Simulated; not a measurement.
# Li2NbOF5 (Cm): the host for defect calculations, part 2 of 3

Before any defect goes in: Li2NbOF5 (Cm) at rest, and how it screens a charge.

Plane-wave PAW DFT, r2SCAN; relaxation of the host's cell and atoms; PAW set soft_1 (the session's first sound run).

So far: The structure; Host cell relaxation.

### Step 3. Dielectric tensors of the host

The response to a uniform electric field gives the electronic dielectric tensor.

This step: plane-wave PAW DFPT, PBEsol; dielectric tensors, Born charges and zone-centre modes of the host; PAW set soft_1.

eps/input.yaml

```yaml
crystal:
  lattice:
    - [2.4723401203, -4.2747606195, -0.0013468995]
    - [2.4723401203, 4.2747606195, -0.0013468995]
    - [-0.0584802647, 0.0, 4.5545399784]
  atoms:
    - { symbol: Li, position: [0.3467687925, 0.6655685984, 0.5072428926] }
    - { symbol: Li, position: [0.6655685984, 0.3467687925, 0.5072428926] }
    - { symbol: Nb, position: [0.0259756751, 0.0259756751, 0.020650786] }
    - { symbol: O, position: [0.3118045042, 0.3118045042, 0.2472166343] }
    - { symbol: F, position: [0.6787848694, 0.6787848694, 0.7430994455] }
    - { symbol: F, position: [0.6719900215, 0.9949273964, 0.2416891501] }
    - { symbol: F, position: [0.9908666953, 0.3132904473, 0.7455885245] }
    - { symbol: F, position: [0.3132904473, 0.9908666953, 0.7455885245] }
    - { symbol: F, position: [0.9949273964, 0.6719900215, 0.2416891501] }
basis:
  ecutwfc: 420
hamiltonian:
  xc: pbesol
  pseudopotentials: { kind: paw, paw: { folder: soft_1 }, xc_functional: pbe }
kpoints:
  mp_grid: { grid: [6, 6, 5] }
scf:
  occupations: { method: fixed }
  max_iter: 100
phonons:
  method: dfpt
  dielectric: true
  rigid_motions: translations
```

Command:

```console
$ dft run input.yaml --threads 4 --pin off --max-ram 15073MiB --backend cpu --events-out ev --progress --plain --runs-dir out
```

Numbers of over 12 decimals in the logs are rounded to 6 here.

The log of the run:

```text
[...]
Crystal: 9 atoms, lattice volume = 96.270 Å³
Basis set: ecut = 420 eV, 1891 PW (Γ), exchange–correlation on 72×72×64 points (8 copies of the dense FFT grid, shifted against one another)
Bands: 39, of which v1, the nominal top of the filled ones, is band 30 counted from 1 (29 counted from 0)
Symmetry: 2 space group operations
k-points: 92 of 180 (irreducible under 1 space group operation, time reversal used)
[...]
SCF iter   1: F=—  HF=-9478.635051 eV  |F-HF|=—  |Δ(HF+E_count)|=         —  Δρ=1.23e-1  dr2=1.53e1  ethr=3.10e-3  ⟨swp⟩=4.0  Hψ=12621  notcnv=0  defer=552
[...]
SCF iter  14: F=-9475.114759 eV  HF=-9475.114759 eV  |F-HF|=7.46e-11  |Δ(HF+E_count)|=  2.55e-11  Δρ=3.18e-7  dr2=8.09e-11  ethr=1.00e-12  ⟨swp⟩=11.8  Hψ=22515  notcnv=0
SCF 1 converged in 14 iterations: F = -9475.114759 eV  dr2 = 8.09e-11
[...]
NSCF: frozen V_eff on 7 k-points
DFPT response loops at Γ: preconditioner auto → none (the input reference at scf.mixing.eps_inf says where Resta's filter doesn't serve); β = 0.50; Broyden in place of MSR1
SCF converged after 14 iterations
Free energy (F): -9475.114759 eV
[...]
Internal energy: -9475.114759 eV  (E = F + TS)
E sigma→0 (E₀):  -9475.114759 eV
Fermi energy:    3.043227 eV
[...]
--- Band table (eV; the first three rows and the last of 92) ---
[...]
[... further k-points left out ...]
--- Phonons (Γ-DFPT): 18 representative perturbations + reference, on 92 of 180 k-points (Σ response iterations 72) ---
  k mesh reduced under 1 symmetry operation, with k and −k counted as one. Each operation leaves every solved perturbation unchanged. A smaller set is not considered because the run solves the response to a homogeneous field
  ASR residual: 1.107e-4 → 0.000e0 eV/Å²; symmetrization residual: 2.340e-6 eV/Å²
  ASR residual per site (eV/Å²): 6.60e-5 6.60e-5 4.10e-5 9.76e-5 8.41e-5 9.69e-5 1.11e-4 1.11e-4 9.69e-5
  Γ frequencies (cm⁻¹): 0.00 0.00 0.00 164.69 171.15 184.70 198.34 205.04 215.75 231.91 240.19 245.62 260.83 261.42 277.28 298.89 319.98 327.56 342.64 359.16 378.74 403.19 481.16 489.66 507.31 562.17 916.23
  ε∞ (high-frequency dielectric tensor):
        2.715141    -0.000000     0.118344
       -0.000000     2.544481    -0.000000
        0.118344    -0.000000     2.684082
  ε⁰ (static dielectric tensor: ions relaxed, cell fixed):
        9.446030    -0.000000    -1.478680
       -0.000000     8.517567    -0.000000
       -1.478679    -0.000000    11.608766
  ε⁰ − ε∞ (ionic part):
        6.730888    -0.000000    -1.597023
       -0.000000     5.973087    -0.000000
       -1.597023    -0.000000     8.924683
  softest optical mode at Γ: 164.69 cm⁻¹; the repairs (sum rule, projections) moved no ω² at Γ by more than (2.36 cm⁻¹)²
  Born effective charges Z* (e; rows j = field, columns β = displacement):
    site 0:
         1.23636    0.08135    0.04934
         0.00622    1.20244    0.01755
         0.02776    0.07045    1.35715
    site 1:
         1.23636   -0.08135    0.04934
        -0.00622    1.20244   -0.01755
         0.02776   -0.07045    1.35715
    site 2:
         4.86982   -0.00000    0.09373
        -0.00000    4.67492   -0.00000
         0.11094   -0.00000    4.78718
    site 3:
        -2.01217    0.00000   -0.94607
         0.00000   -0.85853    0.00000
        -0.90631    0.00000   -1.55222
    site 4:
        -1.66942    0.00000   -0.65130
         0.00000   -0.81301    0.00000
        -0.64856    0.00000   -1.30401
    site 5:
        -1.06587    0.51894    0.44598
         0.46102   -1.36401   -0.51238
         0.35066   -0.44905   -1.00296
    site 6:
        -0.76460   -0.25061    0.25650
        -0.26575   -1.34012    0.61759
         0.34355    0.64532   -1.31967
    site 7:
        -0.76460    0.25061    0.25650
         0.26575   -1.34012   -0.61759
         0.34355   -0.64532   -1.31967
    site 8:
        -1.06587   -0.51894    0.44598
        -0.46102   -1.36401    0.51238
         0.35066    0.44905   -1.00296
  Z* charge neutrality: 1.312e-4 e pre-enforcement
  k-mesh period / interband length: 22.8 Å / 0.92 Å = 24.72 at k = (0.0000, 0.0000, 0.0000), direct gap 4.626 eV — 14 or more, which is no proof of convergence
  optical modes at Γ without the LO–TO term, one row a degenerate level:
      ω (cm⁻¹)  modes    IR ((D/Å)²/amu)
        164.69      1             0.5547
        171.15      1             0.0222
        184.70      1             0.0239
        198.34      1             8.1872
[...]
optical modes at Γ + LO–TO along q̂ = [1.0000, 0.0000, 0.0000]:
      ω (cm⁻¹)  modes    IR ((D/Å)²/amu)
[...]
optical modes at Γ + LO–TO along q̂ = [0.0000, 1.0000, 0.0000]:
      ω (cm⁻¹)  modes    IR ((D/Å)²/amu)
[...]
optical modes at Γ + LO–TO along q̂ = [0.0000, 0.0000, 1.0000]:
      ω (cm⁻¹)  modes    IR ((D/Å)²/amu)
[...]
298.89      1             3.1399
        319.98      1            10.7329
        333.24      1             0.2239
        359.16      1             0.3350
        377.68      1             2.4634
        402.92      1             0.6669
        461.75      1             6.5503
        481.16      1             7.2196
        489.66      1             2.5227
        549.21      1             6.0554
        613.32      1            18.5440
        943.83      1            15.7819
```

Run time: 3.6 min. Hardware: 4 threads of Arm Neoverse V2, shared host; peak memory 1.5 GiB.

Electronic dielectric tensor:

```
2.72 0.00 0.12
0.00 2.54 0.00
0.12 0.00 2.68
```

Static dielectric tensor:

```
 9.45  0.00 -1.48
 0.00  8.52  0.00
-1.48  0.00 11.61
```

The principal values of the electronic dielectric tensor are 2.54, 2.58 and 2.82. The principal values of the static dielectric tensor are 8.52, 8.70 and 12.36.

### Step 4. Primitive cell on a dense mesh

A dense mesh gives the host's converged energy, against which the supercell's sampling is tested.

This step: plane-wave PAW DFT, r2SCAN; single point of the host's primitive cell on a dense mesh; PAW set soft_1.

dense/input.yaml, as its differences from eps/input.yaml of step 3:

```diff
@@ -16,14 +16,11 @@
 basis:
-  ecutwfc: 420
+  ecutwfc: 500
+  xc_grid: 2
 hamiltonian:
-  xc: pbesol
-  pseudopotentials: { kind: paw, paw: { folder: soft_1 }, xc_functional: pbe }
+  xc: r2scan
+  pseudopotentials: { kind: paw, paw: { folder: soft_1 } }
 kpoints:
-  mp_grid: { grid: [6, 6, 5] }
+  mp_grid: { grid: [7, 7, 6] }
 scf:
-  occupations: { method: fixed }
-  max_iter: 100
-phonons:
-  method: dfpt
-  dielectric: true
-  rigid_motions: translations
+  occupations: { method: fermi_dirac, width: 0.01 }
+  max_iter: 80
```

The log of the run:

```text
[...]
Crystal: 9 atoms, lattice volume = 96.270 Å³
Basis set: ecut = 500 eV, 2443 PW (Γ), exchange–correlation on 80×80×72 points (8 copies of the dense FFT grid, shifted against one another)
Bands: 39, of which v1, the nominal top of the filled ones, is band 30 counted from 1 (29 counted from 0)
Symmetry: 2 space group operations
[...]
k-points: 88 of 294 (time reversal used)
[...]
SCF iter   1: F=—  HF=-9605.899808 eV  |F-HF|=—  |Δ(HF+E_count)|=         —  Δρ=1.10e-1  dr2=1.27e1  dr2_τ=8.48e-1  ethr=3.10e-3  ⟨swp⟩=6.0  Hψ=14010  notcnv=0
[...]
SCF iter  10: F=-9603.401628 eV  HF=-9603.401628 eV  |F-HF|=7.24e-9  |Δ(HF+E_count)|=   1.99e-7  Δρ=5.51e-6  dr2=2.65e-8  dr2_τ=2.76e-9  ethr=1.67e-10  ⟨swp⟩=1.4  Hψ=9226  notcnv=0
SCF 1 converged in 10 iterations: F = -9603.401628 eV  dr2 = 2.65e-8
[...]
SCF converged after 10 iterations
Free energy (F): -9603.401628 eV
[...]
Internal energy: -9603.401628 eV  (E = F + TS)
E sigma→0 (E₀):  -9603.401628 eV
Fermi energy:    5.055987 eV
[...]
```

The job ended after 15 s (4 threads; peak memory 0.62 GiB; 57 s of CPU time).

### Step 5. Self-consistent run

This step: plane-wave PAW DFT, r2SCAN; single point of the defect-free supercell, a test of its k-points; PAW set soft_1.

System of this step: Li2NbOF5 (Cm). The structure is monoclinic, space group Cm (No. 8). The conventional cell has a = 4.945 Å, b = 8.550 Å, c = 4.555 Å, α = 90.00°, β = 90.77°, γ = 90.00°. Nearest to Li lie 5 F at 1.93 to 2.12 Å and 1 O at 2.04 Å. Nb has 1 O at 1.74 Å and 5 F at 1.96 to 2.12 Å nearest. Nearest to O lie 1 Nb at 1.74 Å and 2 Li at 2.04 Å. Nearest to F lie 2 Li at 1.93 Å and 1 Nb at 2.12 Å. F has 1 Nb at 1.96 Å and 2 Li at 2.03 to 2.12 Å nearest. Nearest to F lie 1 Nb at 1.97 Å and 2 Li at 2.01 to 2.07 Å. Farther neighbours and most contacts between anions are not listed.

pristine.sampling/input.yaml

```yaml
crystal:
  lattice:
    - [-0.0584802647, 8.5495212391, 4.5545399784]
    - [4.886199976, 0.0, 4.5518461794]
    - [4.9446802407, 8.5495212391, -0.002693799]
  atoms:
    - { symbol: Li, position: [0.08023705, 0.4270058425, 0.0791628529] }
    - { symbol: Li, position: [0.08023705, 0.4270058425, 0.5791628529] }
    - { symbol: Li, position: [0.58023705, 0.9270058425, 0.0791628529] }
    - { symbol: Li, position: [0.58023705, 0.9270058425, 0.5791628529] }
    - { symbol: Li, position: [0.4208371471, 0.0864057455, 0.41976295] }
    - { symbol: Li, position: [0.4208371471, 0.0864057455, 0.91976295] }
    - { symbol: Li, position: [0.9208371471, 0.5864057455, 0.41976295] }
    - { symbol: Li, position: [0.9208371471, 0.5864057455, 0.91976295] }
    - { symbol: Nb, position: [0.4973375555, 0.5233132305, 0.0026624445] }
    - { symbol: Nb, position: [0.4973375555, 0.5233132305, 0.5026624445] }
    - { symbol: Nb, position: [0.9973375555, 0.0233132305, 0.0026624445] }
    - { symbol: Nb, position: [0.9973375555, 0.0233132305, 0.5026624445] }
    - { symbol: O, position: [0.467706065, 0.7795105692, 0.032293935] }
    - { symbol: O, position: [0.467706065, 0.7795105692, 0.532293935] }
    - { symbol: O, position: [0.967706065, 0.2795105692, 0.032293935] }
    - { symbol: O, position: [0.967706065, 0.2795105692, 0.532293935] }
    - { symbol: F, position: [0.032157288, 0.7109421574, 0.467842712] }
    - { symbol: F, position: [0.032157288, 0.7109421574, 0.967842712] }
    - { symbol: F, position: [0.532157288, 0.2109421574, 0.467842712] }
    - { symbol: F, position: [0.532157288, 0.2109421574, 0.967842712] }
    - { symbol: F, position: [0.2848495643, 0.9568395858, 0.3766191231] }
    - { symbol: F, position: [0.2848495643, 0.9568395858, 0.8766191231] }
    - { symbol: F, position: [0.7848495643, 0.4568395858, 0.3766191231] }
    - { symbol: F, position: [0.7848495643, 0.4568395858, 0.8766191231] }
    - { symbol: F, position: [0.3773609146, 0.3682276099, 0.2838509614] }
    - { symbol: F, position: [0.3773609146, 0.3682276099, 0.7838509614] }
    - { symbol: F, position: [0.8773609146, 0.8682276099, 0.2838509614] }
    - { symbol: F, position: [0.8773609146, 0.8682276099, 0.7838509614] }
    - { symbol: F, position: [0.2161490386, 0.5294394859, 0.1226390854] }
    - { symbol: F, position: [0.2161490386, 0.5294394859, 0.6226390854] }
    - { symbol: F, position: [0.7161490386, 0.0294394859, 0.1226390854] }
    - { symbol: F, position: [0.7161490386, 0.0294394859, 0.6226390854] }
    - { symbol: F, position: [0.1233808769, 0.1183082732, 0.2151504357] }
    - { symbol: F, position: [0.1233808769, 0.1183082732, 0.7151504357] }
    - { symbol: F, position: [0.6233808769, 0.6183082732, 0.2151504357] }
    - { symbol: F, position: [0.6233808769, 0.6183082732, 0.7151504357] }
basis:
  ecutwfc: 500
  xc_grid: 2
hamiltonian:
  xc: r2scan
  pseudopotentials: { kind: paw, paw: { folder: soft_1 } }
kpoints:
  mp_grid: { grid: [1, 1, 1], shift: [0.25, 0.25, 0.25] }
scf:
  occupations: { method: fermi_dirac, width: 0.01 }
  max_iter: 80
```

The log of the run:

```text
[...]
Crystal: 36 atoms, lattice volume = 385.080 Å³
Basis set: ecut = 500 eV, 9801 PW (Γ), exchange–correlation on 144×100×150 points (8 copies of the dense FFT grid, shifted against one another)
Bands: 156, of which v1, the nominal top of the filled ones, is band 120 counted from 1 (119 counted from 0)
Symmetry: 4 space group operations
k-points: 1
[...]
SCF iter   1: F=—  HF=-38423.672867 eV  |F-HF|=—  |Δ(HF+E_count)|=         —  Δρ=1.10e-1  dr2=5.07e1  dr2_τ=3.39e0  ethr=3.10e-3  ⟨swp⟩=5.0  Hψ=564  notcnv=0  defer=8
[...]
SCF iter  10: F=-38413.647122 eV  HF=-38413.647122 eV  |F-HF|=2.41e-8  |Δ(HF+E_count)|=   1.28e-8  Δρ=4.73e-6  dr2=8.62e-8  dr2_τ=1.07e-8  ethr=1.60e-10  ⟨swp⟩=3.0  Hψ=323  notcnv=0
SCF 1 converged in 10 iterations: F = -38413.647122 eV  dr2 = 8.62e-8
[...]
SCF converged after 10 iterations
Free energy (F): -38413.647122 eV
[...]
Internal energy: -38413.647122 eV  (E = F + TS)
E sigma→0 (E₀):  -38413.647122 eV
Fermi energy:    5.040758 eV
[...]
```

Elapsed: 4.5 s, on 4 threads; peak memory 0.89 GiB.

This step gave:

| Item | Value |
| --- | --- |
| energy over dense mesh | -0.001128 eV/atom |

(Part 2 of 3 ends here.)

[Logs are printed without paths, hosts, clocks, repeated set-up lines and the standing remarks that a program may print on its own settings, such as how far it seeks lower states.]

[Hosts, paths, dates, database ids (printed as entryN), source tags and the programs' standing remarks are cut or masked in the printed files.]

[Runs of the host that timed out are not shown.]

[For some hosts the program warned that the k-mesh of the response run may be too coarse for force constants and the static dielectric constant; such warnings are not always shown.]
